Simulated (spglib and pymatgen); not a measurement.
**HoNiSb₂ in P4/nmm**

Space group P4/nmm, origin choice 1 (No. 129); a = 4.345 Å, b = 4.345 Å, c = 9.291 Å, α = 90.00°, β = 90.00°, γ = 90.00°

```csv
atom,site,symmetry,x,y,z
Ho,2c,4mm,0.5000,0.0000,0.2608
Ni,2b,-4m2,0.5000,0.5000,0.5000
Sb,2a,-4m2,0.0000,0.0000,0.0000
Sb,2c,4mm,0.0000,0.5000,0.3605
```

List all atoms of the conventional cell.

8 atoms, in fractional coordinates:

```tsv
atom	x	y	z
Ho	0.0000	0.5000	0.7392
Ho	0.5000	0.0000	0.2608
Ni	0.0000	0.0000	0.5000
Ni	0.5000	0.5000	0.5000
Sb	0.0000	0.0000	0.0000
Sb	0.5000	0.5000	0.0000
Sb	0.0000	0.5000	0.3605
Sb	0.5000	0.0000	0.6395
```

Coordinates from mp-1092222 of the Materials Project (computed, not measured). Analysis: spglib and pymatgen, 0.01 Å.
